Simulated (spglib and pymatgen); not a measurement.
**TiTeAs in Immm**

Space group Immm (No. 71); a = 3.5932 Å, b = 5.2724 Å, c = 12.8641 Å, α = β = γ = 90.00°

```tsv
atom	site	symmetry	x	y	z
Ti	4i	mm2	0.0000	0.0000	0.1176
Te	4j	mm2	0.0000	0.5000	0.2107
As	4h	m2m	0.0000	0.2461	0.5000
```

**Question.** Do the factor-group analysis of the Γ-point phonons.

**Answer.** Point group mmm, 6 atoms in the primitive cell, 18 modes. Γ = 3Ag + B1g + 2B2g + 3B3g + 3B1u + 3B2u + 3B3u. Acoustic: B1u + B2u + B3u. IR active: 2B1u + 2B2u + 2B3u. Raman active: 3Ag + B1g + 2B2g + 3B3g. Silent: none. (Labels as in phonopy's character tables, standard setting.)

Coordinates from mp-11113 of the Materials Project (computed, not measured). By spglib and pymatgen, symprec 0.01 Å.
